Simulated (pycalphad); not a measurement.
# Effect of Cu content in Mg-Al-Cu

Computed with pycalphad from the COST 507 light-alloy database (1999), at 1 atm. These are 1990s assessments: newer ones move some temperatures and phases. Phase fractions are per mole of atoms. Kinetics are ignored, which matters at the lower temperatures.

```csv
alloy,liquidus (K),first solid,solidus (K),phases at 375 K
Mg-0.6784Al-11.89Cu (wt.%),877,hcp,754,"hcp 0.86, CUMG2 0.11, LAVES_C15 0.03"
Mg-0.6622Al-15.48Cu (wt.%),(withheld),hcp,754,(withheld)
Mg-0.6319Al-22.17Cu (wt.%),831,hcp,754,"hcp 0.72, CUMG2 0.25, LAVES_C15 0.03"
Mg-0.5559Al-38.98Cu (wt.%),784,CUMG2,754,"CUMG2 0.55, hcp 0.42, LAVES_C15 0.03"
Mg-0.5146Al-48.11Cu (wt.%),822,CUMG2,754,"CUMG2 0.75, hcp 0.22, LAVES_C15 0.03"
```

Question: Complete the blanks.

Answer: 
- Mg-0.6622Al-15.48Cu (wt.%), liquidus (K): 863
- Mg-0.6622Al-15.48Cu (wt.%), phases at 375 K: hcp 0.81, CUMG2 0.16, LAVES_C15 0.03

Database names, with the compositions (at.%) that they take in these runs: CUMG2: Mg 67 Cu 33; LAVES_C15: Cu 45-50 Mg 33 Al 17-22.
